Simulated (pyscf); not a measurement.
Structures and frequencies: ωB97X-D3(BJ)/def2-SVP in PySCF.

Q: H₂N–Zr(NH₂)(NH₂)–SH + ammonia (NH₃) → H₂N–Zr(NH₂)(NH₂)–NH₂ + H₂S
Surface: singlet. Broken: S–Zr, H–N. Formed: N–Zr, H–S. Give ΔE‡ and ΔE from ωB97M-D3(BJ)/def2-TZVP, relative to the separated reactants.

A: ΔE‡ = 10.5 kcal/mol, ΔE = +10.6 kcal/mol. Zero-point energy shifts the barrier by -1.2 kcal/mol. It is a four-centre exchange, with an imaginary mode of 654i cm⁻¹. On the reactant side the descent ends in an adduct with a N–Zr contact (not fully relaxed), 20.6 kcal/mol under the separated species and 30.2 kcal/mol under the saddle at ωB97X-D3(BJ)/def2-TZVP. On the product side the descent ends in an adduct with a S–Zr contact, 8.6 kcal/mol under the separated species and 3.7 kcal/mol under the saddle at ωB97X-D3(BJ)/def2-TZVP. At ωB97M-D3(BJ) the saddle lies under the separated products, which points to a path from their complex (located at ωB97X-D3(BJ) alone), and parting the products costs more than the saddle. What is counted as formed (N–Zr) is already present as a longer contact in the reactant adduct; forming that adduct is a step of its own. What is counted as broken (S–Zr) persists as a longer contact in the product adduct; parting that adduct is a step of its own. One saddle was located; it need not be the lowest between these sides. Elements past Kr carry the def2 core potentials, without spin-orbit coupling.
